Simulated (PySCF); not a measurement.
Gas-phase reaction: SnH2 + 4 H + SnCl2 ⇌ 2 SnH3Cl

Computed with PySCF and rigid-rotor harmonic-oscillator thermochemistry at 1 bar. † marks an energy on the PBE0/def2-TZVP geometry and frequencies; other levels use their own. Open shells (unrestricted): H (multiplicity 2); the rest are closed-shell singlets. B3LYP is the form with VWN-RPA correlation. Sn: scalar-relativistic def2 core potential, no spin-orbit coupling. SnH2, SnH3Cl: computed as isolated molecules; such fragments, hydroxides, amides, oligomers or adducts are transient or little studied in the gas. The harmonic model lacks anharmonicity and excited electronic states, which grow with temperature; levels with a mode under 35 cm⁻¹ are left out. Soft modes under 120 cm⁻¹ make the harmonic entropy rough for SnCl2.

ΔH° and ΔS° at 298 K: B3LYP/def2-TZVP† -888 kJ, -442 J/K; BLYP/def2-TZVP† -844 kJ, -442 J/K; PBE/def2-TZVP† -858 kJ, -442 J/K; PBE0/def2-TZVP -891 kJ, -442 J/K.

Q: With the heat capacities included, give log10 K (1 bar) at 600, 1000, 1400, 1600, 1800 K from B3LYP/def2-TZVP†, BLYP/def2-TZVP†, PBE/def2-TZVP†, PBE0/def2-TZVP.

A: 
| T (K) | B3LYP/def2-TZVP† | BLYP/def2-TZVP† | PBE/def2-TZVP† | PBE0/def2-TZVP |
|---|---|---|---|---|
| 600 | 53.8 | 50.0 | 51.2 | 54.1 |
| 1000 | 22.4 | 20.1 | 20.8 | 22.6 |
| 1400 | 8.9 | 7.3 | 7.8 | 9.0 |
| 1600 | 4.7 | 3.3 | 3.7 | 4.8 |
| 1800 | 1.4 | 0.1 | 0.6 | 1.5 |
